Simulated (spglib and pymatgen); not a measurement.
Space group Fm-3m (No. 225); a = 8.5193 Å, b = 8.5193 Å, c = 8.5193 Å, α = 90.00°, β = 90.00°, γ = 90.00°

| atom | site | symmetry | x | y | z |
|---|---|---|---|---|---|
| Ba | 8c | -43m | 0.2500 | 0.2500 | 0.2500 |
| Ho | 4a | m-3m | 0.0000 | 0.0000 | 0.0000 |
| Ta | 4b | m-3m | 0.5000 | 0.5000 | 0.5000 |
| O | 24e | 4m.m | 0.0000 | 0.0000 | 0.2635 |

**Question.** Describe the stacking of atomic layers parallel to (110) and the surface mesh of an ideal cut.

**Answer.** Surface mesh 6.024 Å × 8.519 Å, angle 90.0°, area 51.32 Å². The stacking repeats (up to a lateral shift) every 3.012 Å. Layers (atoms within 0.1 Å grouped), per mesh:

```json
[
 {"layer": "1", "height (Å)": "0.00", "atoms": "Ba2 Ho O2 Ta", "formal charge": "+8", "gap to next (Å)": "1.42"},
 {"layer": "2", "height (Å)": "1.42", "atoms": "O2", "formal charge": "-4", "gap to next (Å)": "0.16"},
 {"layer": "3", "height (Å)": "1.59", "atoms": "O2", "formal charge": "-4", "gap to next (Å)": "1.42"}
]
```

With formal charges Ba +2, Ho +3, Ta +5, O -2: the layers are charged, but a repeat unit that starts at layer 3 has no dipole, Tasker type II (non-polar for that cut).

Coordinates from mp-13001 of the Materials Project (computed, not measured). (spglib and pymatgen; tolerance 0.01 Å.)
